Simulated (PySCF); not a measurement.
Gas-phase reaction: 2 BH + 2 F → BH2F + BF

Method: PySCF energies (xtb for GFN2) plus ideal-gas RRHO corrections (1 bar). † marks an energy on the PBE0/def2-TZVP geometry and frequencies; other levels use their own. CCSD(T) freezes the core. 6-31G* has spherical d functions here. Open shells (unrestricted): F (multiplicity 2); the rest are closed-shell singlets. GFN2 has no spin-polarisation term. Spin-orbit splitting is ignored; it lowers the true energy and changes the entropy of F. BH2F: computed as isolated molecules; such fragments, hydroxides, amides, oligomers or adducts are transient or little studied in the gas. CCSD(T) isn't extrapolated to the basis-set limit.

GFN2-xTB gives ΔH°(298 K) = -1437 kJ.

**Question.** What do HF/6-31G*, PBE/def2-SVP, CCSD(T)/def2-SVP† give?

**Answer.** HF/6-31G*: -1172 kJ; PBE/def2-SVP: -1561 kJ; CCSD(T)/def2-SVP†: -1408 kJ. For scale, ΔH°(298 K) is -1437 kJ at this level, -1475 kJ at ωB97M-V/def2-TZVP†, and runs from -1715 to -1172 kJ over the 20 levels computed († marks an energy on the PBE0/def2-TZVP geometry).
